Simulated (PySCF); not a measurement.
Gas-phase reaction: SiCl3F + 3 F = SiF4 + 3 Cl

Method: PySCF energies plus ideal-gas RRHO corrections (1 bar). † marks an energy on the PBE0/def2-TZVP geometry and frequencies; other levels use their own. MP2 and CCSD(T) freeze the core. 6-31G* has spherical d functions here. Open shells (unrestricted): F (multiplicity 2, electronic degeneracy 6), Cl (multiplicity 2, electronic degeneracy 6); the rest are closed-shell singlets. Spin-orbit splitting is ignored; it lowers the true energy and changes the entropy of F, Cl. B3LYP is the form with VWN-RPA correlation. MP2 isn't extrapolated to the basis-set limit; its ΔH°(298 K) is -574.1 kJ in def2-SVP and -608.7 kJ in def2-TZVPP. CCSD(T) isn't extrapolated to the basis-set limit; its ΔH°(298 K) is -532.0 kJ in def2-SVP and -579.4 kJ in def2-TZVPP. The harmonic model lacks anharmonicity and excited electronic states, which grow with temperature; levels with a mode under 35 cm⁻¹ are left out.

```csv
level,"ΔE electronic, kJ","ΔH°(298 K), kJ","ΔS°(298 K), J/K","ΔG°(2500 K), kJ"
B3LYP/6-31G*,-615,-607,-24,-526
CCSD(T)/def2-SVP†,-540,-532,-25,-451
HF/def2-TZVP†,-455,-447,-25,-366
M06-2X/def2-TZVP†,-585,-577,-25,-496
MP2/def2-TZVPP†,-616,-609,-25,-528
PBE/def2-SVP,-555,-548,-24,-470
PBE/def2-TZVP†,-575,-568,-25,-487
PBE0/def2-SVP†,-501,-493,-25,-412
```
ΔH° is lowest at MP2/def2-TZVPP† and highest at HF/def2-TZVP†. No reference value is set beside these.
